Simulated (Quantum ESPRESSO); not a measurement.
Quantum ESPRESSO run on Zr₄Co₇Ge₆ (P1, 17 atoms in the cell): self-consistent single point

Computed with PBEsol, PSlibrary PAW (PBE) pseudopotentials (plane waves; Quantum ESPRESSO 7.5).

Input as run:

```fortran
&CONTROL
   calculation = 'scf',
   prefix = 'Zr4Co7Ge6',
   outdir = './out',
   pseudo_dir = './',
   tprnfor = .true.,
   tstress = .true.,
/
&SYSTEM
   ibrav = 0,
   nat = 17,
   ntyp = 3,
   ecutwfc = 55,
   ecutrho = 330,
   occupations = 'smearing',
   smearing = 'marzari-vanderbilt',
   degauss = 0.0036749,
   input_dft = 'pbesol',
/
&ELECTRONS
   conv_thr = 1e-10,
   mixing_beta = 0.5,
/
ATOMIC_SPECIES
Zr    91.2240  Zr.pbe-spn-kjpaw_psl.1.0.0.UPF
Co    58.9332  Co.pbe-n-kjpaw_psl.1.0.0.UPF
Ge    72.6300  Ge.pbe-n-kjpaw_psl.1.0.0.UPF
ATOMIC_POSITIONS {angstrom}
Zr    1.9335539628   -1.9519947301    1.9279521005
Zr    1.9365231063    1.9581090533    1.9524758956
Zr   -1.9735102626    1.9299080580    1.9681978820
Zr    1.9708032174    1.9867794783   -1.9146202942
Co    0.0313383511   -0.0068419393    0.0231937440
Co   -0.0059500227    3.8825951971    1.9815766313
Co    3.9352456611   -0.0132300965    1.9797419432
Co    1.9392379753   -0.0016508281    3.8795008723
Co    1.9622478593    3.9368808415    0.0225404542
Co    3.9420954242    1.9442256669   -0.0053554116
Co    0.0005554919    1.9561061528    3.8976912771
Ge   -0.0260298824    2.5078269967   -0.0171341877
Ge    0.0056292457    5.3171570182   -0.0203693414
Ge    5.3113517364   -0.0015530303    0.0092125598
Ge    2.5013645131    0.0241991062   -0.0191449120
Ge    0.0026053354   -0.0005867873    2.4957235317
Ge    0.0044243759    0.0035559307    5.3103111670
K_POINTS {automatic}
3 3 3  0 0 0
CELL_PARAMETERS {bohr}
  -7.3924479728     7.3924479728     7.3924479728
   7.3924479728    -7.3924479728     7.3924479728
   7.3924479728     7.3924479728    -7.3924479728
```

Output (repeated stretches shortened):

```
     file Zr.pbe-spn-kjpaw_psl.1.0.0.UPF: wavefunction(s)  4S 4P renormalized
     file Co.pbe-n-kjpaw_psl.1.0.0.UPF: wavefunction(s)  4S 3D renormalized
     G-vector sticks info
     --------------------
     sticks:   dense  smooth     PW     G-vecs:    dense   smooth      PW
     Sum        4055    2707    739               163591    89103   12695

     bravais-lattice index     =            0
     lattice parameter (alat)  =      12.8041  a.u.
     unit-cell volume          =    1615.9385 (a.u.)^3
     number of atoms/cell      =           17
     number of atomic types    =            3
     number of electrons       =       135.00
     number of Kohn-Sham states=           82
     kinetic-energy cutoff     =      55.0000  Ry
     charge density cutoff     =     330.0000  Ry
     scf convergence threshold =      1.0E-10
     mixing beta               =       0.5000
     number of iterations used =            8  plain     mixing
     Exchange-correlation= PBESOL
                           (   1   4  10   8   0   0   0)

     crystal axes: (cart. coord. in units of alat)
               a(1) = (  -0.577350   0.577350   0.577350 )
               a(2) = (   0.577350  -0.577350   0.577350 )
               a(3) = (   0.577350   0.577350  -0.577350 )

     reciprocal axes: (cart. coord. in units 2 pi/alat)
               b(1) = (  0.000000  0.866025  0.866025 )
               b(2) = (  0.866025  0.000000  0.866025 )
               b(3) = (  0.866025  0.866025  0.000000 )

     ./Zr.pbe-spn-kjpaw_psl.1.0.0.UPF
     Pseudo is Projector augmented-wave + core cor, Zval = 12.0
     Shape of augmentation charge: PSQ
     Using radial grid of 1225 points,  6 beta functions with:
     Q(r) pseudized with 0 coefficients

     ./Co.pbe-n-kjpaw_psl.1.0.0.UPF
     Pseudo is Projector augmented-wave + core cor, Zval =  9.0
     Shape of augmentation charge: PSQ
     Using radial grid of 1193 points,  6 beta functions with:
   [... lines left out ...]
        k(    2) = (   0.2886751   0.2886751   0.0000000), wk =   0.1481481
        k(    3) = (   0.5773503   0.2886751   0.2886751), wk =   0.1481481
        k(    4) = (  -0.0000000  -0.0000000   0.5773503), wk =   0.1481481
        k(    5) = (  -0.2886751   0.2886751   0.0000000), wk =   0.1481481
        k(    6) = (   0.0000000  -0.2886751   0.2886751), wk =   0.1481481
        k(    7) = (   0.0000000  -0.2886751  -0.2886751), wk =   0.1481481
        k(    8) = (  -0.2886751   0.0000000   0.2886751), wk =   0.1481481
        k(    9) = (  -0.2886751   0.0000000  -0.2886751), wk =   0.1481481
        k(   10) = (  -0.5773503  -0.2886751   0.2886751), wk =   0.1481481
        k(   11) = (  -0.5773503   0.2886751  -0.2886751), wk =   0.1481481
        k(   12) = (   0.5773503  -0.2886751  -0.2886751), wk =   0.1481481
        k(   13) = (   0.5773503   0.0000000   0.0000000), wk =   0.1481481
        k(   14) = (   0.0000000   0.5773503   0.0000000), wk =   0.1481481

     Dense  grid:   163591 G-vectors     FFT dimensions: (  75,  75,  75)

     Smooth grid:    89103 G-vectors     FFT dimensions: (  64,  64,  64)

     Initial potential from superposition of free atoms

     starting charge     134.9851, renormalised to     135.0000
     Self-consistent Calculation

     iteration #  1     ecut=    55.00 Ry     beta= 0.50
     Davidson diagonalization with overlap
     ethr =  1.00E-02,  avg # of iterations =  2.0

     total energy              =   -3294.16160185 Ry
     estimated scf accuracy    <       5.01477831 Ry

     iteration #  2     ecut=    55.00 Ry     beta= 0.50
     Davidson diagonalization with overlap
     ethr =  3.71E-03,  avg # of iterations =  9.8

     total energy              =   -3286.27327796 Ry
     estimated scf accuracy    <     172.28627216 Ry

     iteration #  3     ecut=    55.00 Ry     beta= 0.50
     Davidson diagonalization with overlap
     ethr =  3.71E-03,  avg # of iterations =  6.9

     total energy              =   -3296.35187180 Ry
     estimated scf accuracy    <      35.85948548 Ry

   [... 33 blocks of this kind left out ...]

     iteration # 37     ecut=    55.00 Ry     beta= 0.50
     Davidson diagonalization with overlap
     ethr =  1.31E-13,  avg # of iterations =  1.1

     total energy              =   -3297.25940036 Ry
     estimated scf accuracy    <          1.9E-10 Ry

     iteration # 38     ecut=    55.00 Ry     beta= 0.50
     Davidson diagonalization with overlap
     ethr =  1.31E-13,  avg # of iterations =  1.0
     End of self-consistent calculation

          k = 0.0000 0.0000 0.0000 ( 11057 PWs)   bands (ev):

   -35.0993 -35.0833 -35.0672 -35.0598 -13.3971 -13.3801 -13.3717 -13.2912
   -13.1911 -13.1870 -13.1777 -13.1239 -13.1224 -13.1146 -13.0848 -13.0815
     1.8519   3.6754   3.6864   5.5431   5.5584   5.5668   6.9811   8.9068
     8.9100   8.9141   9.0924   9.1036   9.1088   9.4942   9.4966  10.3147
    10.7336  10.7598  10.7795  11.0048  11.0100  11.0118  11.0843  11.0975
    11.2982  11.3031  11.3384  11.7000  11.7136  11.7293  11.7353  11.7378
    11.7713  12.1200  12.1318  12.2422  12.2580  12.2761  12.4086  12.4309
    12.5536  12.5621  12.5747  12.9113  12.9387  12.9471  12.9647  13.0169
    13.0657  13.0981  13.1182  14.1693  14.1723  14.2401  14.2625  14.2875
    14.7794  14.7853  14.7951  15.8720  15.8750  15.8826  15.9883  15.9966
    16.2970  16.3030

          k = 0.2887 0.2887 0.0000 ( 11127 PWs)   bands (ev):

   -35.0990 -35.0831 -35.0676 -35.0600 -13.3936 -13.3679 -13.3591 -13.3106
   -13.1848 -13.1704 -13.1593 -13.1380 -13.1328 -13.1171 -13.1038 -13.0896
     2.3670   3.4217   3.6816   4.7219   5.2092   5.6132   7.9797   8.2265
     8.6544   8.8954   9.2150   9.4799   9.5257   9.6288   9.6806  10.4285
    10.4884  10.5442  10.7823  10.8100  10.9423  11.0879  11.1669  11.4036
    11.4185  11.4856  11.5120  11.5245  11.5427  11.6093  11.8076  11.8920
    11.9783  12.1310  12.1796  12.2125  12.2297  12.2708  12.2952  12.4342
    12.4554  12.4821  12.5163  12.6899  12.8302  12.8655  12.8691  13.0821
    13.1495  13.1910  13.3283  13.9646  14.1643  14.2884  14.3335  14.4879
    14.5241  14.6223  14.9992  15.4298  15.4491  15.6040  16.1633  16.2085
    16.2485  16.3731

   [... 12 blocks of this kind left out ...]

     the Fermi energy is    13.9123 ev

!    total energy              =   -3297.25940036 Ry
     estimated scf accuracy    <          4.4E-11 Ry
     smearing contrib. (-TS)   =      -0.00079194 Ry
     internal energy E=F+TS    =   -3297.25860842 Ry

     The total energy is F=E-TS. E is the sum of the following terms:
     one-electron contribution =    -102.57683135 Ry
   [... lines left out ...]
     atom    5 type  2   force =    -0.00663751    0.00099849   -0.00551665
     atom    6 type  2   force =     0.00183878    0.00957696   -0.01997374
     atom    7 type  2   force =    -0.01132603    0.00422011   -0.01727450
     atom    8 type  2   force =     0.00969610    0.00247813    0.01129177
     atom    9 type  2   force =    -0.00305705   -0.01125094   -0.00499801
     atom   10 type  2   force =    -0.00937510    0.00854526    0.00348316
     atom   11 type  2   force =    -0.00225469    0.00143380    0.00626287
     atom   12 type  3   force =     0.00373506   -0.01225753    0.01336484
     atom   13 type  3   force =    -0.01614718    0.00719336    0.01664174
     atom   14 type  3   force =     0.01894745   -0.00519255   -0.00319509
     atom   15 type  3   force =    -0.00404896   -0.01175387    0.01384144
     atom   16 type  3   force =    -0.00187919    0.00211477   -0.00516318
     atom   17 type  3   force =     0.00480243    0.00152770    0.01476031

     Total force =     0.066828     Total SCF correction =     0.000013

          total   stress  (Ry/bohr**3)                   (kbar)     P=      -13.02
  -0.00008422  -0.00000718   0.00000327          -12.39       -1.06        0.48
  -0.00000718  -0.00009546   0.00000145           -1.06      -14.04        0.21
   0.00000327   0.00000145  -0.00008578            0.48        0.21      -12.62

   JOB DONE.
```

The run converged in 38 iterations.

The starting cell comes from a database of computed structures (which also holds hypothetical and non-ambient phases and stackings), without a prior relaxation at this level. Its atoms were displaced at random from the sites of space group no. 229. Spin polarisation is off.

Cost on one core of a shared machine: roughly 20 min.
